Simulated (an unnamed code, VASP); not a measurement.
# Hf3SiO8 (random alloy of the tetragonal HfO2 with Si on Hf sites line, x = 0.25) in two plane-wave programs

Aim: how closely do two programs agree when they are given the same cell, functional and k mesh? The cell is taken from a series of runs on this material, whose earlier steps may have relaxed, scaled, displaced or heated it; both programs get it as it stands.

Main program and level: unnamed code; plane waves, with VASP 6.6.1 beside it; PBE.

## 1. The structure

The cell holds 96 atoms: 24 Hf, 64 O and 8 Si. Its edges and angles: a = 10.018 Å, b = 9.919 Å, c = 10.531 Å, α = 89.2°, β = 88.9°, γ = 90.8°. It derives from HfO2 (tetragonal HfO2 with Si on Hf sites), repeated 2×2×2. Tetragonal HfO2 with Si on Hf sites: 96 atoms, 8 of 32 Hf sites given to Si at random, cell and internal coordinates interpolated linearly between the end members (Vegard's rule); (so at first; earlier steps may have moved the atoms), displaced by a Gaussian of 0.02 A. Lattice constants are starting values near those of PBE.

## 2. The unnamed code: single point, PBE

The unnamed code runs on its default PAW (the set named soft_2) files.

With cell and atoms fixed, the geometry can't cause a difference; cores, projectors, grids and the points listed under the comparison can.

Contents of input.yaml:

```yaml
crystal:
  lattice:
    - [10.01712, -0.06904, 0.09859]
    - [-0.06904, 9.91858, 0.06799]
    - [0.10156, 0.07004, 10.52978]
  atoms:
    - { symbol: Hf, position: [0.2769, 0.39084, 0.135] }
    - { symbol: Hf, position: [0.24244, 0.14074, 0.37215] }
    - { symbol: O, position: [0.10572, 0.96423, 0.007] }
    - { symbol: O, position: [0.13374, 0.01313, 0.2608] }
    - { symbol: O, position: [0.39471, 0.04574, 0.45932] }
    - { symbol: O, position: [0.38519, 0.99471, 0.21333] }
    - { symbol: Hf, position: [0.0128, 0.1402, 0.12615] }
    - { symbol: Hf, position: [0.00015, 0.38435, 0.38567] }
    - { symbol: O, position: [0.39334, 0.25795, 0.0397] }
    - { symbol: O, position: [0.37643, 0.2736, 0.28668] }
    - { symbol: O, position: [0.0924, 0.22413, 0.47148] }
    - { symbol: O, position: [0.13465, 0.26622, 0.22791] }
    - { symbol: Si, position: [0.24153, 0.37686, 0.63926] }
    - { symbol: Hf, position: [0.23062, 0.08752, 0.86055] }
    - { symbol: O, position: [0.13682, 0.9712, 0.51583] }
    - { symbol: O, position: [0.05313, 0.99763, 0.7838] }
    - { symbol: O, position: [0.35913, 0.96387, 0.95677] }
    - { symbol: O, position: [0.311, 0.00385, 0.6935] }
    - { symbol: Hf, position: [0.97733, 0.11807, 0.61614] }
    - { symbol: Hf, position: [0.01359, 0.37112, 0.88572] }
    - { symbol: O, position: [0.3386, 0.28402, 0.54233] }
    - { symbol: O, position: [0.38704, 0.21766, 0.79612] }
    - { symbol: O, position: [0.12814, 0.22189, 0.96795] }
    - { symbol: O, position: [0.14059, 0.27033, 0.72566] }
    - { symbol: Hf, position: [0.26378, 0.856, 0.11604] }
    - { symbol: Si, position: [0.24136, 0.63639, 0.37646] }
    - { symbol: O, position: [0.10577, 0.459, 0.04728] }
    - { symbol: O, position: [0.16418, 0.51435, 0.29587] }
    - { symbol: O, position: [0.35807, 0.55655, 0.46149] }
    - { symbol: O, position: [0.41699, 0.52237, 0.21469] }
[... 60 atom lines left out ...]
    - { symbol: Hf, position: [0.47493, 0.64037, 0.61801] }
    - { symbol: Hf, position: [0.52227, 0.84239, 0.88132] }
    - { symbol: O, position: [0.84048, 0.76862, 0.54824] }
    - { symbol: O, position: [0.91541, 0.75106, 0.80787] }
    - { symbol: O, position: [0.69091, 0.737, 0.93811] }
    - { symbol: O, position: [0.61986, 0.77918, 0.69565] }
kpoints:
  mp_grid: { grid: [2, 2, 2] }
hamiltonian:
  xc: pbe
scf:
  occupations: { method: fermi_dirac, width: 0.025 }
output:
  forces: true
  stress: true
  populations: true
  dos:
    method: { smearing: { sigma: 0.08 } }
    de: 0.05
    projected: { site_lists: { Hf: [Hf], O: [O], Si: [Si] } }
  eigenvalues: true
  write_density: true
  write_potential: true
  volumetric_format: npy
```

Command:

```sh
$ dft run input.yaml --threads 5 --pin off --max-ram 76800MiB --backend cuda --events-out ev --progress --plain --runs-dir out
```

Numbers of over 12 decimals in the logs are rounded to 6 here.

Output:

```text
Engine: dft, x86_64-unknown-linux-gnu
Pseudopotentials: kind: paw
Pseudopotential: Hf, paw, valence charge 26, recommended cutoff 420 eV (normal), Hf.paw
Pseudopotential: O, paw, valence charge 6, recommended cutoff 420 eV (normal), O.paw
Pseudopotential: Si, paw, valence charge 4, recommended cutoff 420 eV (normal), Si.paw
Functional definition: PBE
  parameter kappa = 0.804
  parameter beta = 0.066725
  exchange = pbe_x(kappa = kappa, mu = beta*pi^2/3)
  correlation = pbe_c(beta = beta)
concurrent solve slots: 4 of 5 are kept, ahead of what memory takes: no pass of the eigensolver takes more rounds on 4
device memory: the entry about to start is reckoned to put 18.8 GiB on a device that reports 21.8 GiB free
GPU FFT provider: cuFFT
GPU libraries: cuBLAS 13.8.2, cuFFT 12.4.0, cuSOLVER 12.3.4
Crystal: 96 atoms, lattice volume = 1045.995 Å³
Basis set: ecut = 420 eV, 20491 PW (Γ), exchange–correlation on 144×144×144 points (8 copies of the dense FFT grid, shifted against one another)
Bands: 624, of which v1, the nominal top of the filled ones, is band 520 counted from 1 (519 counted from 0)
Symmetry: 1 space group operations
Space group: P1 (ITA 1), of the structure as read, at distance tolerance 1.0e-4 Å
k-points: 8
Non-local potential: Hf, projectors of the file, l = 0: 3, l = 1: 2, l = 2: 2, l = 3: 3
Non-local potential: O, projectors of the file, l = 0: 2, l = 1: 2, l = 2: 1
Non-local potential: Si, projectors of the file, l = 0: 2, l = 1: 2, l = 2: 2
PAW form: soft (Blöchl's): semilocal exchange-correlation on the pseudo side does not see the compensation charge
PAW one-centre angular grid: Hf, 590 points (default); XC on 64 Gauss nodes
PAW one-centre angular grid: O, 110 points (default); XC on 64 Gauss nodes
PAW one-centre angular grid: Si, 110 points (default); XC on 64 Gauss nodes
Initial density: superposition of atomic densities (neutral atoms: chi_scale 0, normalization atom), corrected by the library's trained network
Initial wavefunctions: pseudopotential atomic-orbital guess
GPU buffer pool allocated for 373248 grid points (all kernels)
GPU transforms: local potential and band sums: pruned to the plane-wave sphere, on 72×72×72
Functional: x = pbe(κ = 0.804, μ = 0.219515), c = pbe(β = 0.066725)
SCF iter   1: F=—  HF=-418862.673677 eV  |F-HF|=—  |Δ(HF+E_count)|=         —  Δρ=3.53e-3  dr2=1.35e-1  ethr=1.77e-3  ⟨swp⟩=6.0  Hψ=17734  notcnv=0  defer=543
preconditioner: auto → Resta (q_TF=auto, 2.726 Å⁻¹)  ε∞=5.2  [insulator: Δε(μ)=4.185 eV  Ē_g=17.568 eV  σ=0.025 eV  W_gap=1.00  n_scr=368 (ndim 8)  ℏωp=36.2 eV  f_vac=0.038  D(μ)=0.00/eV (n_scr^D=0)  ε∞_Penn≈5.2]
SCF iter   2: F=—  HF=-418862.671188 eV  |F-HF|=—  |Δ(HF+E_count)|=   2.49e-3  Δρ=1.80e-3  dr2=2.96e-2  ethr=1.30e-5  ⟨swp⟩=2.0  Hψ=9182  notcnv=0  defer=786
SCF iter   3: F=—  HF=-418862.677992 eV  |F-HF|=—  |Δ(HF+E_count)|=   6.80e-3  Δρ=6.95e-4  dr2=6.95e-3  ethr=2.84e-6  ⟨swp⟩=2.1  Hψ=7194  notcnv=0  defer=786
SCF iter   4: F=—  HF=-418862.672791 eV  |F-HF|=—  |Δ(HF+E_count)|=   5.20e-3  Δρ=2.12e-4  dr2=5.92e-4  ethr=6.68e-7  ⟨swp⟩=2.0  Hψ=7289  notcnv=0  defer=786
SCF iter   5: F=—  HF=-418862.672802 eV  |F-HF|=—  |Δ(HF+E_count)|=   1.17e-5  Δρ=1.13e-4  dr2=1.25e-4  ethr=5.70e-8  ⟨swp⟩=2.0  Hψ=8286  notcnv=0  defer=786
SCF iter   6: F=—  HF=-418862.680844 eV  |F-HF|=—  |Δ(HF+E_count)|=   8.04e-3  Δρ=3.84e-5  dr2=1.44e-5  ethr=1.20e-8  ⟨swp⟩=2.0  Hψ=9144  notcnv=0  defer=786
SCF iter   7: F=—  HF=-418862.681280 eV  |F-HF|=—  |Δ(HF+E_count)|=   4.36e-4  Δρ=1.72e-5  dr2=2.99e-6  ethr=1.38e-9  ⟨swp⟩=2.0  Hψ=8366  notcnv=0  defer=786
SCF iter   8: F=—  HF=-418862.681282 eV  |F-HF|=—  |Δ(HF+E_count)|=   2.30e-6  Δρ=1.04e-5  dr2=1.01e-6  ethr=2.87e-10  ⟨swp⟩=2.0  Hψ=8334  notcnv=0  defer=786
SCF iter   9: F=-418862.681282 eV  HF=-418862.681282 eV  |F-HF|=2.40e-8  |Δ(HF+E_count)|=   8.02e-8  Δρ=2.72e-6  dr2=7.94e-8  ethr=9.62e-12  ⟨swp⟩=14.2  Hψ=41715  notcnv=0
SCF 1 converged in 9 iterations: F = -418862.681282 eV  dr2 = 7.94e-8
  greatest PAW one-centre occupation: 0.999 electrons in one spin orbital (limit 2), on the Hf atom at site 91 (counted from 0), in its partial waves of l = 0
SCF converged after 9 iterations
Free energy (F): -418862.681282 eV
Harris-Foulkes:  -418862.681282 eV  (|F-HF|=2.40e-8)
Internal energy: -418862.681282 eV  (E = F + TS)
E sigma→0 (E₀):  -418862.681282 eV
Fermi energy:    15.104303 eV
--- Per-component energies (eV) ---
  E_band       = -464.303866
  E_kinetic    = 21709.911993
  E_local      = -165748.307749  (includes V_loc(G=0)·N_el)
  E_nonlocal   = -26578.110144
  E_hartree    = 75527.819725
  E_xc         = -12375.229061
  E_vxc        = -12806.175428  (∫ρ·V_xc dr)
  E_paw        = -180473.808064  (= ΣΔE_a)
  E_vpaw       = 31902.599059  (= ΣTr[D̂ρ^β])
  E_aug_tail   = 0.159621  (compensation charges beyond the density's cutoff)
  E_ewald      = -130925.117603
[...]
k-point 7: bands = [... 516 lower, 12.7557, 12.7948, 12.8725, 12.9317, 17.3311, 17.4427, 17.5249, 17.6042, ... 100 higher]
--- Löwdin populations: 96 sites ---
  site symbol       q [e]
     0     Hf     24.5422
     1     Hf     24.5718
     2      O      6.7119
     3      O      6.6532
     4      O      6.6333
     5      O      6.6827
     6     Hf     24.5340
     7     Hf     24.4987
     8      O      6.6459
     9      O      6.6515
    10      O      6.6258
    11      O      6.6554
    12     Si      2.3725
    13     Hf     24.5365
    14      O      6.7521
    15      O      6.7141
    16      O      6.6864
    17      O      6.7215
    18     Hf     24.4874
    19     Hf     24.4982
    20      O      6.7441
    21      O      6.6542
    22      O      6.6442
    23      O      6.7537
[...]
88      O      6.7384
    89      O      6.6641
    90     Hf     24.5046
    91     Hf     24.5190
    92      O      6.7763
    93      O      6.7199
    94      O      6.7221
    95      O      6.7253
  spilling = 0.003776 (of n_electrons = 1040.000000)
```

Wall time 6.9 s (1 × NVIDIA H100 80GB HBM3 with 5 threads of AMD EPYC 7R13 (Zen 3), shared host); peak memory 2.4 GiB.

## 3. VASP: single point, PBE

The same cell, functional, mesh and smearing now go to VASP, with its own data sets.

Lines of VASP's logs that name or quote its potential files are left out.

Contents of INCAR:

```
SYSTEM = Hf3SiO8
PREC = Accurate
ENCUT = 600
EDIFF = 1E-06
NELM = 120
ISMEAR = -1
SIGMA = 0.025
LREAL = Auto
ALGO = Normal
GGA = PE
NBANDS = 395
LASPH = .TRUE.
LORBIT = 11
LWAVE = .FALSE.
LCHARG = .FALSE.
ISIF = 2
GGA_COMPAT = .FALSE.
EFERMI = MIDGAP
```

Contents of POSCAR:

```
Hf3SiO8
1.0
   10.0171200000     -0.0690400000      0.0985900000
   -0.0690400000      9.9185800000      0.0679900000
    0.1015600000      0.0700400000     10.5297800000
Hf O Si
24 64 8
Direct
    0.2769000000      0.3908400000      0.1350000000
    0.2424400000      0.1407400000      0.3721500000
    0.0128000000      0.1402000000      0.1261500000
    0.0001500000      0.3843500000      0.3856700000
    0.2306200000      0.0875200000      0.8605500000
    0.9773300000      0.1180700000      0.6161400000
    0.0135900000      0.3711200000      0.8857200000
    0.2637800000      0.8560000000      0.1160400000
    0.0145300000      0.6229400000      0.1120800000
    0.0092000000      0.8799500000      0.3593000000
    0.0186600000      0.6415100000      0.6375600000
    0.7575000000      0.3842200000      0.1367400000
    0.7420400000      0.1265000000      0.3726500000
    0.5160400000      0.1182000000      0.1159700000
    0.4883000000      0.3967100000      0.3959600000
    0.7568300000      0.3986500000      0.6410700000
    0.7286700000      0.1156100000      0.8470000000
    0.4798700000      0.1334000000      0.6276300000
    0.5002700000      0.3681200000      0.8777100000
    0.7589800000      0.8662200000      0.1210800000
    0.7459800000      0.6291400000      0.3816700000
    0.4812700000      0.8864100000      0.3766900000
    0.4749300000      0.6403700000      0.6180100000
    0.5222700000      0.8423900000      0.8813200000
    0.1057200000      0.9642300000      0.0070000000
    0.1337400000      0.0131300000      0.2608000000
    0.3947100000      0.0457400000      0.4593200000
    0.3851900000      0.9947100000      0.2133300000
    0.3933400000      0.2579500000      0.0397000000
    0.3764300000      0.2736000000      0.2866800000
[... 60 atom lines left out ...]
    0.2389400000      0.8863300000      0.6095000000
    0.2629600000      0.6107900000      0.8783500000
    0.9770000000      0.8931600000      0.9042000000
    0.5244100000      0.6124600000      0.1248700000
    0.7295000000      0.8766000000      0.6099000000
    0.7885800000      0.6210000000      0.8622000000
```

Contents of KPOINTS:

```
Automatic mesh
0
Gamma
2 2 2
0 0 0
```

PAW data sets: Hf_pv, O and Si (PBE family, release 64).

Command:

```sh
$ export OMP_NUM_THREADS=3
$ mpirun -np 1 vasp_std
```

Output:

```text
[banner, memory and clock lines left out]
running    1 mpi-ranks, on    1 nodes
[...]
Offloading initialized ...    1 GPUs detected
[...]
LDA part: xc-table for (Slater+PW92), standard interpolation
 POSCAR, INCAR and KPOINTS ok, starting setup
[...]
entering main loop
       N       E                     dE             d eps       ncg     rms          rms(c)
DAV:   1     0.486083951711E+04    0.48608E+04   -0.40098E+05  6320   0.185E+03
DAV:   2    -0.671141770444E+03   -0.55320E+04   -0.53315E+04  7536   0.457E+02
DAV:   3    -0.106079691906E+04   -0.38966E+03   -0.38713E+03  7376   0.109E+02
DAV:   4    -0.106882864245E+04   -0.80317E+01   -0.79971E+01  7312   0.164E+01
[...]
DAV:  15    -0.911822360856E+03   -0.16508E-04   -0.49775E-05  8264   0.153E-02    0.775E-02
DAV:  16    -0.911822356914E+03    0.39420E-05   -0.16198E-05  7536   0.744E-03    0.105E-02
DAV:  17    -0.911822357385E+03   -0.47116E-06   -0.22261E-06  4768   0.363E-03
   1 F= -.91182236E+03 E0= -.91182236E+03  d E =0.000000E+00
```

Parts of OUTCAR (step 3):

```text
  FREE ENERGIE OF THE ION-ELECTRON SYSTEM (eV)
  ---------------------------------------------------
  free  energy   TOTEN  =      -911.8223573853 eV

  energy  without entropy=     -911.8223573853  energy(sigma->0) =     -911.82235739
```

Harder data sets than Hf_pv exist (the GW ones), and pressures, volumes and forces can shift noticeably with them.

## 4. Side by side

Known differences besides the potentials themselves: the data sets hold 1040 valence electrons in the unnamed code (on its default PAW (the set named soft_2) files) and 656 in VASP; the cutoff is 420 eV in the unnamed code and 600 eV in VASP (PREC = Accurate, projectors in real space). Total energies have different zeros and are not compared.

Both answers:

```csv
quantity,unnamed code,VASP,difference
pressure (GPa),0.01,-2.65,+2.66
gap on the k mesh (eV),4.193,4.159,+0.034
```

Forces on 7 of the 96 atoms, those with the largest forces and the largest differences (eV/Å; atoms numbered as in POSCAR):

```csv
atom,"unnamed code x, y, z","VASP x, y, z"
O36,"-0.008, -0.001, 0.006","0.038, 0.152, 0.123"
O53,"-0.003, 0.005, 0.000","0.149, -0.092, -0.047"
O55,"0.003, -0.003, 0.002","-0.038, 0.090, 0.171"
O56,"0.004, -0.003, -0.010","-0.150, -0.165, -0.034"
O67,"-0.004, -0.002, 0.007","-0.155, 0.091, -0.009"
O68,"0.002, 0.001, 0.003","0.076, 0.161, 0.070"
O80,"0.005, 0.008, -0.002","0.137, 0.105, 0.047"
```

The forces differ by 62 meV/Å r.m.s., where the r.m.s. force is 0.006 eV/Å in the unnamed code and 0.062 eV/Å in VASP: the atoms lie near their places of rest in the unnamed code, so a percentage would say little (all taken over all components). A gap on the mesh is an upper bound, since the band edges may lie between its points; neither run holds spin-orbit coupling, which can move the band edges of a compound of Hf.

## 5. Outcome

```json
{"r.m.s. force difference (single point, PBE)": "62 meV/Å", "difference in pressure (single point, PBE)": "2.7 GPa"}
```

**Reading.** The r.m.s. force difference is 62 meV/Å (single point, PBE), beyond the 12 meV/Å picked in this series as the mark of a large difference. The data sets hold unlike numbers of valence electrons (1040 in the unnamed code and 656 in VASP), so part of the differences may come from the potentials. By the marks of this series, far apart in the single point, PBE pair: the r.m.s. force difference, 62 meV/Å and the difference in pressure, 2.7 GPa. What causes the difference of the single point, PBE pair stays open here. Such differences can come from data sets, numerical settings and the points named under the comparisons, not from the functional's error against experiment.

[Lines on the potential files, build, host, timing and source positions are cut from VASP's logs without a mark.]

[Logs are printed without paths, hosts, clocks, repeated set-up lines and the standing remarks that a program may print on its own settings, such as how far it seeks lower states.]

[Hosts, paths, dates, database ids (printed as entryN), source tags and the programs' standing remarks are cut or masked in the printed files.]

[VASP runs that did not converge can be left out without a line of their own.]
